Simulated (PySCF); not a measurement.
Gas-phase reaction: 2 Ga2O + 4 H2 ⇌ Ga2H6 + 2 GaOH

Energies from PySCF, thermal terms from the rigid-rotor harmonic-oscillator model, ideal gas at 1 bar. † marks an energy on the PBE0/def2-TZVP geometry and frequencies. MP2 freezes the core. All species are closed-shell singlets. Ga: all electrons, no relativistic terms. Ga2H6, GaOH: computed as isolated molecules; such fragments, hydroxides, amides, oligomers or adducts are transient or little studied in the gas. MP2 isn't extrapolated to the basis-set limit; its ΔH°(298 K) is 65.1 kJ in def2-SVP and 46.9 kJ in def2-TZVPP. The harmonic model lacks anharmonicity and excited electronic states, which grow with temperature; levels with a mode under 35 cm⁻¹ are left out. Soft modes under 120 cm⁻¹ make the harmonic entropy rough for Ga2O.

ΔH° and ΔS° at 298 K: BLYP/def2-TZVP† 148 kJ, -304 J/K; M06-2X/def2-TZVP† 79 kJ, -304 J/K; MP2/def2-SVP† 65 kJ, -304 J/K; MP2/def2-TZVPP† 47 kJ, -304 J/K; PBE0/def2-SVP† 5 kJ, -304 J/K; LDA/def2-TZVP† -50 kJ, -304 J/K.

**Question.** With the heat capacities included, give log10 K (1 bar) at 600, 800, 1000, 1400, 2500 K from BLYP/def2-TZVP†, M06-2X/def2-TZVP†, MP2/def2-SVP†, MP2/def2-TZVPP†, PBE0/def2-SVP†, LDA/def2-TZVP†.

**Answer.** 
| T (K) | BLYP/def2-TZVP† | M06-2X/def2-TZVP† | MP2/def2-SVP† | MP2/def2-TZVPP† | PBE0/def2-SVP† | LDA/def2-TZVP† |
|---|---|---|---|---|---|---|
| 600 | -29.2 | -23.2 | -22.0 | -20.4 | -16.8 | -11.9 |
| 800 | -26.2 | -21.7 | -20.8 | -19.6 | -16.9 | -13.3 |
| 1000 | -24.4 | -20.8 | -20.1 | -19.1 | -17.0 | -14.1 |
| 1400 | -22.3 | -19.7 | -19.2 | -18.5 | -17.0 | -14.9 |
| 2500 | -19.7 | -18.3 | -18.0 | -17.6 | -16.8 | -15.6 |
